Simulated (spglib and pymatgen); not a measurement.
**K(OsO$_{3}$)$_{2}$: a form to analyse**

```
CELL_PARAMETERS angstrom
      5.61345     0.00000     0.00000
      1.60829     6.26247     0.00000
      2.41345     2.50422     6.37532
ATOMIC_POSITIONS crystal
  K  0.80790 0.30030 0.10960
  K  0.19210 0.69970 0.89040
  Os 0.81550 0.64160 0.54850
  Os 0.18450 0.35840 0.45150
  Os 0.36580 0.91330 0.23710
  Os 0.63420 0.08670 0.76290
  O  0.30150 0.04040 0.96170
  O  0.69850 0.95960 0.03830
  O  0.01310 0.89190 0.37390
  O  0.98690 0.10810 0.62610
  O  0.30000 0.22000 0.23630
  O  0.70000 0.78000 0.76370
  O  0.89800 0.52200 0.32400
  O  0.10200 0.47800 0.67600
  O  0.37810 0.60910 0.25910
  O  0.62190 0.39090 0.74090
  O  0.51260 0.81320 0.46140
  O  0.48740 0.18680 0.53860
```

Q: Convert this structure to an XYZ file.

A: 
```xyz
18
Lattice="5.6135 0.0000 0.0000 1.6083 6.2625 0.0000 2.4135 2.5042 6.3753" Properties=species:S:1:pos:R:3 pbc="T T T"
K      5.2826     2.1551     0.6987
K      4.3526     6.6116     5.6766
Os     6.9334     5.3916     3.4969
Os     2.7018     3.3751     2.8785
Os     4.0945     6.3133     1.5116
Os     5.5407     2.4534     4.8637
O      4.0784     2.6613     6.1311
O      5.5567     6.1054     0.2442
O      2.4104     6.5218     2.3837
O      7.2248     2.2449     3.9916
O      2.6082     1.9695     1.5065
O      7.0270     6.7972     4.8688
O      6.6624     4.0804     2.0656
O      2.9728     4.6863     4.3097
O      3.7274     4.4633     1.6518
O      5.9078     4.3034     4.7235
O      5.2989     6.2481     2.9416
O      4.3363     2.5186     3.4337
```

Coordinates from mp-554461 of the Materials Project (computed, not measured). By spglib and pymatgen, symprec 0.01 Å.
